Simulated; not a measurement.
Output of an unnamed-code run (abridged):

```
WARN basis.ecutwfc = 420 eV, the default
WARN dft: RAYON_NUM_THREADS=1 ignored (pool sized by the plan → 1); use --threads N
Pseudopotentials: kind: paw
Pseudopotential: Cs, paw, valence charge 9
Pseudopotential: Nb, paw, valence charge 13
Pseudopotential: S, paw, valence charge 6
Pseudopotential: Cl, paw, valence charge 7
Crystal: 20 atoms, lattice volume = 631.761 Å³
Basis set: ecut = 420 eV, 12375 PW (Γ), exchange–correlation on 144×144×144 points (8 copies of the dense FFT grid, shifted against one another)
Bands: 99, of which v1, the nominal top of the filled ones, is band 79 counted from 1 (78 counted from 0)
Symmetry: 8 space group operations
Space group: Immm (ITA 71), of the structure as read, at distance tolerance 8.6e-5 Å
k-points: 18 of 64
PAW frozen core: Cs, regenerated for the run's functional, and the local potential with it
PAW frozen core: Nb, regenerated for the run's functional, and the local potential with it
PAW frozen core: S, regenerated for the run's functional, and the local potential with it
PAW frozen core: Cl, regenerated for the run's functional, and the local potential with it
Initial density: superposition of atomic densities (neutral atoms: chi_scale 0, normalization atom), corrected by the library's trained network
Initial wavefunctions: pseudopotential atomic-orbital guess
Eigensolver: davidson
Functional: x = pbesol(κ = 0.804, μ = 0.12345679012345678), c = pbesol(β = 0.046)
SCF iter   1: F=—  HF=-50038.017236 eV  |F-HF|=—  |Δ(HF+E_count)|=         —  Δρ=4.53e-3  dr2=1.45e-1  ethr=1.77e-3  ⟨swp⟩=7.3  Hψ=7964  notcnv=0  defer=68
all-band conjugate gradients solve this SCF's bands
preconditioner: auto → Resta (q_TF=auto, 2.166 Å⁻¹)
SCF iter   2: F=—  HF=-50037.992610 eV  |F-HF|=—  |Δ(HF+E_count)|=   2.46e-2  Δρ=2.09e-3  dr2=2.71e-2  ethr=9.17e-5  ⟨swp⟩=2.1  Hψ=2801  notcnv=0  defer=218
SCF iter   3: F=—  HF=-50037.992972 eV  |F-HF|=—  |Δ(HF+E_count)|=   3.62e-4  Δρ=1.03e-3  dr2=1.30e-2  ethr=1.71e-5  ⟨swp⟩=2.3  Hψ=3101  notcnv=0  defer=218
SCF iter   4: F=—  HF=-50037.991774 eV  |F-HF|=—  |Δ(HF+E_count)|=   1.20e-3  Δρ=3.23e-4  dr2=9.36e-4  ethr=8.20e-6  ⟨swp⟩=2.0  Hψ=2380  notcnv=0  defer=218
SCF iter   5: F=—  HF=-50037.991947 eV  |F-HF|=—  |Δ(HF+E_count)|=   1.74e-4  Δρ=7.75e-5  dr2=9.74e-5  ethr=5.93e-7  ⟨swp⟩=2.0  Hψ=2197  notcnv=0  defer=218
SCF iter   6: F=—  HF=-50037.991696 eV  |F-HF|=—  |Δ(HF+E_count)|=   2.51e-4  Δρ=2.41e-5  dr2=7.32e-6  ethr=6.17e-8  ⟨swp⟩=2.0  Hψ=2803  notcnv=0  defer=218
SCF iter   7: F=—  HF=-50037.991702 eV  |F-HF|=—  |Δ(HF+E_count)|=   5.89e-6  Δρ=6.42e-6  dr2=4.15e-7  ethr=4.64e-9  ⟨swp⟩=2.0  Hψ=2741  notcnv=0  defer=218
SCF iter   8: F=-50037.991703 eV  HF=-50037.991703 eV  |F-HF|=5.86e-8  |Δ(HF+E_count)|=   5.42e-7  Δρ=2.18e-6  dr2=5.09e-8  ethr=6.33e-11  ⟨swp⟩=14.3  Hψ=9543  notcnv=0
SCF 1 converged in 8 iterations: F = -50037.991703 eV  dr2 = 5.09e-8
SCF converged after 8 iterations
Free energy (F): -50037.991703 eV
Harris-Foulkes:  -50037.991703 eV  (|F-HF|=5.86e-8)
Internal energy: -50037.991703 eV  (E = F + TS)
E sigma→0 (E₀):  -50037.991703 eV
Fermi energy:    5.232513 eV
--- Per-component energies (eV) ---
  E_band       = -937.594815
  E_kinetic    = 3371.256786
  E_local      = -9290.494296  (includes V_loc(G=0)·N_el)
  E_nonlocal   = 771.705191
  E_hartree    = 3513.698458
  E_xc         = -2551.314232
  E_vxc        = -2498.184870  (∫ρ·V_xc dr)
  E_paw        = -39064.195734  (= ΣΔE_a)
  E_vpaw       = -319.270153  (= ΣTr[D̂ρ^β])
  E_aug_tail   = 0.000853  (compensation charges beyond the density's cutoff)
  E_ewald      = -6790.700632
  E_core_change = 2.051904  (= ΣΔE_core)
  E_smearing   = -0.000000  (= −TS)
  E_closure    = 0.000000  (closes the sum)
  Σ components = -50037.991703   (vs F -50037.991703, Δ=0.00e0)
--- Forces (eV/Å), atoms counted from 1 ---
  atom   1  Cs     0.00000000    -0.03216046     0.03542475
  atom   2  Cs     0.00000000     0.03216046    -0.03542475
  atom   3  Cs     0.00000000     0.03216046     0.03542475
  atom   4  Cs     0.00000000    -0.03216046    -0.03542475
  atom   5  Cs     0.00000000    -0.00000000     0.00000000
  atom   6  Nb     0.00000000     0.00000000     0.02006357
  atom   7  Nb     0.00000000    -0.00000000    -0.02006357
  atom   8  S      0.34931304     0.16478370     0.00000000
  atom   9  S     -0.34931304    -0.16478370    -0.00000000
  atom  10  S      0.34931304    -0.16478370    -0.00000000
  atom  11  S     -0.34931304     0.16478370     0.00000000
  atom  12  Cl     0.20168098    -0.00000000    -0.22549697
  atom  13  Cl    -0.20168098     0.00000000     0.22549697
  atom  14  Cl    -0.20168098    -0.00000000    -0.22549697
  atom  15  Cl     0.20168098     0.00000000     0.22549697
  atom  16  Cl     0.00000000     0.26371575     0.10092291
  atom  17  Cl     0.00000000    -0.26371575    -0.10092291
  atom  18  Cl     0.00000000    -0.26371575     0.10092291
  atom  19  Cl     0.00000000     0.26371575    -0.10092291
  atom  20  Cl     0.00000000     0.00000000     0.00000000
  max |Σ_I F_I| component: 2.78e-17 eV/Å
--- Stress (GPa, compression-positive) ---
       -1.456823       0.000000       0.000000
        0.000000      -1.110135      -0.000000
        0.000000      -0.000000      -1.546616
  P = ⅓ Tr σ = -1.3712 GPa (-13.712 kbar)
  The stress holds the Pulay correction. Without it, at fixed plane waves, as pw.x and ABINIT print it: P = -1.3738 GPa
--- Band table (eV; the first three rows and the last of 18) ---
  k-point 0: bands = ["-51.0202", "-50.9768", "-27.2449", "-27.2281", "-27.1757", "-27.1187", "-27.0342", "-26.8200", "-16.5286", "-16.3805", "-16.3654", "-16.3561", "-16.3474", "-11.7225", "-11.4240", "-10.3323", "-10.2489", "-10.1299", "-10.0588", [...]
  k-point 1: bands = ["-51.0202", "-50.9768", "-27.2449", "-27.2281", "-27.1757", "-27.1187", "-27.0342", "-26.8200", "-16.5282", "-16.3757", "-16.3655", "-16.3563", "-16.3514", "-11.6951", "-11.4573", "-10.3272", "-10.2424", "-10.1238", "-10.0687", [...]
  k-point 2: bands = ["-51.0202", "-50.9768", "-27.2449", "-27.2281", "-27.1757", "-27.1187", "-27.0342", "-26.8200", "-16.5278", "-16.3679", "-16.3656", "-16.3584", "-16.3566", "-11.6571", "-11.5011", "-10.3223", "-10.2354", "-10.1177", "-10.0789", [...]
  k-point 17: bands = ["-51.0202", "-50.9768", "-27.2449", "-27.2281", "-27.1757", "-27.1187", "-27.0342", "-26.8200", "-16.5284", "-16.3784", "-16.3672", "-16.3583", "-16.3457", "-11.7257", "-11.4240", "-10.3425", "-10.2328", "-10.1210", [...]
```

The structure:

```xyz
20
Lattice="-3.6587 5.2350 8.2461 3.6587 -5.2350 8.2461 3.6587 5.2350 -8.2461" Properties=species:S:1:pos:R:3 pbc="T T T"
Cs     3.6587     2.9200     2.7051
Cs     0.0000     2.3150     5.5411
Cs     0.0000     2.3150    10.9512
Cs     3.6587     2.9200    -2.7051
Cs     0.0000     5.2350     0.0000
Nb     0.0000     0.0000     1.4622
Nb     0.0000     0.0000    15.0301
S      5.5324     1.0004     0.0000
S     -1.8737     4.2346     8.2461
S      1.8737     4.2346     8.2461
S      1.7849     1.0004     0.0000
Cl     5.5827     0.0000     3.3306
Cl    -1.9241     5.2350     4.9155
Cl     1.7346     0.0000     3.3306
Cl     1.9241     5.2350     4.9155
Cl     3.6587     2.6782     6.1231
Cl     0.0000     2.5568     2.1230
Cl     3.6587    -2.6782     6.1231
Cl     0.0000     7.9133     2.1230
Cl     0.0000     0.0000     8.2461
```

Question: What input produced this log?

Answer: Other spellings and defaults could give the same log, and not every line can be read from it. The input that was run (DFT, PBEsol, plane waves, default PAW files made with PBE):

Input for the unnamed code:
```yaml
crystal:
  lattice:
    - [-3.658660, 5.235045, 8.246135]
    - [3.658660, -5.235045, 8.246135]
    - [3.658660, 5.235045, -8.246135]
  atoms:
    - { symbol: Cs, position_ang: [3.658660, 2.920003, 2.705062] }
    - { symbol: Cs, position_ang: [0.000000, 2.315042, 5.541073] }
    - { symbol: Cs, position_ang: [0.000000, 2.315042, 10.951197] }
    - { symbol: Cs, position_ang: [3.658660, 2.920003, -2.705062] }
    - { symbol: Cs, position_ang: [0.000000, 5.235045, 0.000000] }
    - { symbol: Nb, position_ang: [0.000000, 0.000000, 1.462205] }
    - { symbol: Nb, position_ang: [-0.000000, 0.000000, 15.030065] }
    - { symbol: S, position_ang: [5.532406, 1.000417, -0.000000] }
    - { symbol: S, position_ang: [-1.873746, 4.234628, 8.246135] }
    - { symbol: S, position_ang: [1.873746, 4.234628, 8.246135] }
    - { symbol: S, position_ang: [1.784914, 1.000417, -0.000000] }
    - { symbol: Cl, position_ang: [5.582749, 0.000000, 3.330614] }
    - { symbol: Cl, position_ang: [-1.924089, 5.235045, 4.915521] }
    - { symbol: Cl, position_ang: [1.734571, 0.000000, 3.330614] }
    - { symbol: Cl, position_ang: [1.924089, 5.235045, 4.915521] }
    - { symbol: Cl, position_ang: [3.658660, 2.678249, 6.123085] }
    - { symbol: Cl, position_ang: [0.000000, 2.556796, 2.123050] }
    - { symbol: Cl, position_ang: [3.658660, -2.678249, 6.123085] }
    - { symbol: Cl, position_ang: [-0.000000, 7.913294, 2.123050] }
    - { symbol: Cl, position_ang: [0.000000, 0.000000, 8.246135] }
kpoints:
  mp_grid: { grid: [4, 4, 4] }
hamiltonian:
  xc: pbesol
  pseudopotentials: { kind: paw }
scf:
  occupations: { method: gaussian, width: 0.0015 Ry }
output:
  forces: true
  eigenvalues: true
  stress: true
```

The starting cell comes from a database of computed structures (which also holds hypothetical and non-ambient phases and stackings), without a prior relaxation at this level. The unnamed code's pressure includes its estimate of the finite-basis (Pulay) stress.

The unnamed code is a quantum-chemistry and plane-wave program.
